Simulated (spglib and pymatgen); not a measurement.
Given:

```xyz
22
Lattice="7.2975 0.0000 0.0000 0.0000 7.0215 0.0000 -0.9835 0.0000 12.6502" Properties=species:S:1:pos:R:3 pbc="T T T"
Sr     2.9111     1.1129     9.4876
Sr     3.4029     5.9086     3.1625
Al     2.2404     1.8422     0.9897
Al     4.0735     5.1793    11.6604
Al     4.5653     1.8422     5.3353
Al     1.7487     5.1793     7.3148
Cl     1.7085     3.6818     1.9566
Cl     4.6054     3.3397    10.6936
Cl     5.0972     3.6818     4.3685
Cl     1.2168     3.3397     8.2817
Cl     0.9595     2.1410    11.5358
Cl     5.3545     4.8805     1.1144
Cl     4.8627     2.1410     7.4394
Cl     1.4512     4.8805     5.2107
Cl     3.7741     5.7401     7.7458
Cl     2.5398     1.2814     4.9043
Cl     2.0481     5.7401    11.2294
Cl     4.2659     1.2814     1.4207
Cl     0.5632     6.8109     8.0502
Cl     5.7507     0.2106     4.6000
Cl     5.2590     6.8109    10.9251
Cl     1.0550     0.2106     1.7251
```

### Question
Find the space group, the conventional cell and the occupied Wyckoff positions.

### Answer
Monoclinic, point group 2/m, Pearson symbol mP22; the primitive cell holds 22 atoms. Sites, in one of the equivalent choices of origin:

Space group P2/c (No. 13); a = 7.2975 Å, b = 7.0215 Å, c = 12.6884 Å, α = 90.00°, β = 94.45°, γ = 90.00°

| atom | site | symmetry | x | y | z |
|---|---|---|---|---|---|
| Sr | 2f | 2 | 0.5000 | 0.1585 | 0.7500 |
| Al | 4g | 1 | 0.3176 | 0.2624 | 0.0782 |
| Cl | 4g | 1 | 0.2550 | 0.5244 | 0.1547 |
| Cl | 4g | 1 | 0.2544 | 0.6951 | 0.4119 |
| Cl | 4g | 1 | 0.5997 | 0.1825 | 0.1123 |
| Cl | 4g | 1 | 0.1630 | 0.0300 | 0.1364 |

The structure is the DFT-relaxed one (GGA, GGA+U or r2SCAN) of Materials Project entry mp-628726. Worked out with spglib and pymatgen to 0.01 Å.
